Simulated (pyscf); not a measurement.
Single points on ωB97X-D3(BJ)/def2-SVP structures (PySCF, gas phase).

### Question
For the elementary gas-phase step HO–W(Cl)(Cl)–Cl [singlet] + HCl → Cl–W(Cl)(Cl)–Cl [singlet] + H₂O (singlet surface; O–W, Cl–H broken, Cl–W, H–O formed), what barrier and reaction energy does ωB97M-D3(BJ)/def2-TZVP give, measured from the separated reactants?…

### Answer
ΔE‡ = 9.5 kJ/mol, ΔE = -0.4 kJ/mol. Zero-point energy shifts the barrier by +2.5 kJ/mol. It is a four-centre exchange, with an imaginary mode of 844i cm⁻¹. On the reactant side the descent ends in an adduct with a Cl–W contact, 30.9 kJ/mol under the separated species and 17.9 kJ/mol under the saddle at ωB97X-D3(BJ)/def2-TZVP. On the product side the descent ends in an adduct with a O–W contact, 87.9 kJ/mol under the separated species and 90.6 kJ/mol under the saddle at ωB97X-D3(BJ)/def2-TZVP. What is counted as formed (Cl–W) is already present as a longer contact in the reactant adduct; forming that adduct is a step of its own. What is counted as broken (O–W) persists as a longer contact in the product adduct; parting that adduct is a step of its own. At ωB97X-D3(BJ)/def2-TZVP the barrier from the zero used here is -13.0 kJ/mol. HO–W(Cl)(Cl)–Cl [singlet] is an excited spin state, 51.4 kJ/mol over the triplet at ωB97X-D3(BJ)/def2-TZVP. Cl–W(Cl)(Cl)–Cl [singlet] is an excited spin state, 81.9 kJ/mol over the triplet at ωB97X-D3(BJ)/def2-TZVP. This is the saddle that the search found; another between the same sides may lie lower. 3 of the closed-shell references are unstable towards spin polarisation; treat their single-reference values with care. Elements past Kr carry the def2 core potentials, without spin-orbit coupling.
